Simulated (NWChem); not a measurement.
```json
[
 {"": "A", "SMILES": "N#CCB(O)O", "formula": "C2H4BNO2", "geometry optimised at": "B3LYP/6-31G* (spherical d)"},
 {"": "B", "SMILES": "CN[SiH2]F", "formula": "CH6FNSi", "geometry optimised at": "B3LYP/6-31G* (spherical d)"},
 {"": "C", "SMILES": "C[SiH](N)F", "formula": "CH6FNSi", "geometry optimised at": "B3LYP/6-31G* (spherical d)"},
 {"": "D", "SMILES": "NC[SiH2]F", "formula": "CH6FNSi", "geometry optimised at": "B3LYP/6-31G* (spherical d)"}
]
```

Problem. Rank by dipole moment, lowest first, as NWChem gives it at B3LYP/def2-TZVP. Flexible species stand in one conformer each, which need not be the lowest.

Solution. D (1.29 D), C (1.70 D), B (2.09 D), A (2.86 D)
